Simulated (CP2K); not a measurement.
Band structure of Tc3Pt (P1, 4 atoms in the cell).

```
CELL_PARAMETERS angstrom
      2.76231     0.00000     0.00000
     -1.38115     2.39223     0.00000
      0.00000     0.00000     8.95574
ATOMIC_POSITIONS crystal
  Tc 0.01807 0.00721 0.00037
  Tc 0.32258 0.65382 0.75791
  Tc 0.32420 0.66965 0.23554
  Pt 0.00182 0.00265 0.50617
```

Level of theory: PBEsol, GPW, DZVP-MOLOPT-SR-GTH basis, GTH-PBE potentials (GTH_POTENTIALS) run with CP2K.

Settings: CUTOFF = 500 Ry; REL_CUTOFF = 40 Ry; SMEAR/METHOD = FERMI_DIRAC; ELECTRONIC_TEMPERATURE = 1160.45 K; KPOINTS/SCHEME = MONKHORST-PACK 8 8 2; GAMMA_CENTERED = T; XC_FUNCTIONAL = PBE:PBESOL; Tc/BASIS_SET = DZVP-MOLOPT-SR-GTH; Tc/POTENTIAL = GTH-PBE-q15; Pt/BASIS_SET = DZVP-MOLOPT-SR-GTH; Pt/POTENTIAL = GTH-PBE-q18; METHOD = GPW; EPS_DEFAULT = 1e-10; EXTRAPOLATION = USE_GUESS.

The starting cell comes from a database of computed structures (which also holds hypothetical and non-ambient phases and stackings), without a prior relaxation at this level. Its atoms were displaced at random from the sites of space group no. 187. Spin-orbit coupling is off. Spin polarisation is off. Values carry the incompleteness of an atom-centred basis. The potentials were made for another functional than the one used.

Levels in eV from the Fermi level, bands 28 to 33:
```
point     28     29     30     31     32     33
-----  -----  -----  -----  -----  -----  -----
Γ      -1.79  -1.58  -1.46  -1.35  -1.16  -1.13
M      -1.23  -0.20   0.12   0.28   0.79   2.63
K      -1.97  -1.45  -0.91  -0.04   0.12   1.65
A      -1.75  -1.52  -1.48  -1.15  -0.97  -0.89
L      -0.53  -0.03   0.67   0.79   1.02   2.22
H      -1.99  -1.42  -0.59   0.13   0.17   1.33
```

Bands cross the Fermi level along this path, so the cell is metallic at this level.

Higher empty bands are left out: an atom-centred basis made for the valence describes them poorly.
